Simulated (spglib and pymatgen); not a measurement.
This cell was written in a non-standard basis with a shifted origin.

```xyz
2
Lattice="-1.9122 0.7068 3.1444 -0.7988 -3.0366 -4.2693 4.4538 -0.5189 2.8251" Properties=species:S:1:pos:R:3 pbc="T T T"
Ho     0.4497    -2.0659     0.7055
Tl    -0.8211    -2.1598    -2.2793
```

Question: Find the space group, the conventional cell and the occupied Wyckoff positions.

Answer: Cubic, point group m-3m, Pearson symbol cP2, CsCl type structure; the primitive cell holds 2 atoms. Sites, in one of the equivalent choices of origin:

Space group Pm-3m (No. 221); a = 3.7474 Å, b = 3.7474 Å, c = 3.7474 Å, α = 90.00°, β = 90.00°, γ = 90.00°

```csv
atom,site,symmetry,x,y,z
Ho,1a,m-3m,0.0000,0.0000,0.0000
Tl,1b,m-3m,0.5000,0.5000,0.5000
```

Structure: Materials Project mp-1540, relaxed with DFT. Worked out with spglib and pymatgen to 0.01 Å.
